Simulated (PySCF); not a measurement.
Gas-phase reaction: TiCl4 + H2O → TiCl3OH + HCl

Method: PySCF energies (xtb for GFN2) plus ideal-gas RRHO corrections (1 bar). † marks an energy on the PBE0/def2-TZVP geometry and frequencies; other levels use their own. 6-31G* has spherical d functions here. All species are closed-shell singlets. B3LYP is the form with VWN-RPA correlation. TiCl3OH: computed as isolated molecules; such fragments, hydroxides, amides, oligomers or adducts are transient or little studied in the gas. The harmonic model lacks anharmonicity and excited electronic states, which grow with temperature; levels with a mode under 35 cm⁻¹ are left out. Soft modes under 120 cm⁻¹ make the harmonic entropy rough for TiCl4, TiCl3OH. Warning, point group unlike the PBE0 one: TiCl3OH (GFN2-xTB, HF/6-31G*).

ΔH° and ΔS° at 298 K: B3LYP/6-31G* -21 kJ, 28 J/K; B3LYP/def2-TZVP† 2 kJ, 31 J/K; GFN2-xTB -4 kJ, 6 J/K; HF/6-31G* -35 kJ, 37 J/K.

Task: With the heat capacities included, give log10 K (1 bar) at 600, 1000, 1400, 1800, 2000 K from B3LYP/6-31G*, B3LYP/def2-TZVP†, GFN2-xTB, HF/6-31G*.

Result: 
| T (K) | B3LYP/6-31G* | B3LYP/def2-TZVP† | GFN2-xTB | HF/6-31G* |
|---|---|---|---|---|
| 600 | 3.4 | 1.6 | 0.7 | 5.1 |
| 1000 | 2.8 | 1.7 | 0.7 | 4.0 |
| 1400 | 2.6 | 1.9 | 0.8 | 3.6 |
| 1800 | 2.5 | 2.0 | 0.8 | 3.4 |
| 2000 | 2.5 | 2.0 | 0.8 | 3.3 |
